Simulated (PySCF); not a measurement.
Gas-phase reaction: GaF + GaH₃ → 2 GaH + HF

Method: PySCF energies plus ideal-gas RRHO corrections (1 bar). † marks an energy on the PBE0/def2-TZVP geometry and frequencies; other levels use their own. 6-31G* has spherical d functions here. All species are closed-shell singlets. B3LYP is the form with VWN-RPA correlation. Ga: all electrons, no relativistic terms. GaH₃, GaH: computed as isolated molecules; such fragments, hydroxides, amides, oligomers or adducts are transient or little studied in the gas.

B3LYP/6-31G* gives ΔH°(298 K) = 274 kJ.

Question: What do ωB97M-V/def2-TZVP†, r2SCAN/def2-TZVP†, LDA/def2-TZVP† give?

Answer: ωB97M-V/def2-TZVP†: 258 kJ; r2SCAN/def2-TZVP†: 283 kJ; LDA/def2-TZVP†: 292 kJ. For scale, ΔH°(298 K) is 274 kJ at this level, 258 kJ at ωB97M-V/def2-TZVP†, and runs from 237 to 339 kJ over the 20 levels computed († marks an energy on the PBE0/def2-TZVP geometry).
